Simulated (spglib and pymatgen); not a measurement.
Space group Pm-3m (No. 221); a = b = c = 8.470 Å, α = β = γ = 90.00°

| atom | site | symmetry | x | y | z |
|---|---|---|---|---|---|
| Ba | 8g | .3m | 0.2369 | 0.2369 | 0.2369 |
| Ho | 3d | 4/mm.m | 0.0000 | 0.0000 | 0.5000 |
| Pt | 1a | m-3m | 0.0000 | 0.0000 | 0.0000 |
| Pt | 3c | 4/mm.m | 0.0000 | 0.5000 | 0.5000 |
| O | 12h | mm2.. | 0.0000 | 0.2609 | 0.5000 |
| O | 6e | 4m.m | 0.0000 | 0.0000 | 0.2394 |

Question: List the spots of the zero-order Laue zone for the beam along [001].

Answer: one of each Friedel pair, out to 0.47 1/Å (kinematic intensities, thin crystal, no double diffraction; above 0.5 % of the strongest):

```tsv
hkl	g (1/Å)	d (Å)	I (%)
100	0.118	8.470	7.5
010	0.118	8.470	7.5
110	0.167	5.989	1.6
1 -1 0	0.167	5.989	1.6
220	0.334	2.995	95
2 -2 0	0.334	2.995	95
310	0.373	2.678	1.1
3 -1 0	0.373	2.678	1.1
130	0.373	2.678	1.1
1 -3 0	0.373	2.678	1.1
320	0.426	2.349	3.1
3 -2 0	0.426	2.349	3.1
230	0.426	2.349	3.1
2 -3 0	0.426	2.349	3.1
400	0.472	2.118	100
040	0.472	2.118	100
```

Structure: Materials Project mp-1214459, relaxed with DFT. By spglib and pymatgen, symprec 0.01 Å.
